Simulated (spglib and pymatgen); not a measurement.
Simulated powder pattern, Cu Kα, λ = 1.54184 Å (kinematic, ideal powder, no thermal factors, no anomalous dispersion; the 14 strongest lines at most, above 1 %, up to 2θ = 90°):

```tsv
2θ (°)	I/Imax (%)
22.98	17
33.46	29
33.76	100
34.37	41
38.93	16
39.84	33
41.42	46
53.61	23
55.69	9.8
56.92	10
66.44	16
68.46	12
72.61	8.9
73.41	8.0
```

Problem. Which structure gives this pattern?
(A) SmZn5, P6/mmm (No. 191), a = b = 5.2903 Å, c = 4.1966 Å, α = β = 90.00°, γ = 120.00°
(B) SmZn2, Imma (No. 74), a = 4.5258 Å, b = 7.2995 Å, c = 7.4619 Å, α = β = γ = 90.00°
(C) ZnS, P6₃mc (No. 186), a = b = 3.8080 Å, c = 18.6787 Å, α = β = 90.00°, γ = 120.00°
(D) ZnSe, F-43m (No. 216), a = b = c = 5.6649 Å, α = β = γ = 90.00°

Solution. B, SmZn2, Imma (No. 74), a = 4.5258 Å, b = 7.2995 Å, c = 7.4619 Å, α = β = γ = 90.00°

Other candidates: ZnSe, DFT-relaxed, Materials Project mp-1190; SmZn5, DFT-relaxed, Materials Project mp-567406; ZnS, DFT-relaxed, Materials Project mp-9946.

The structure is the DFT-relaxed one (GGA, GGA+U or r2SCAN) of Materials Project entry mp-962. By spglib and pymatgen, symprec 0.01 Å.
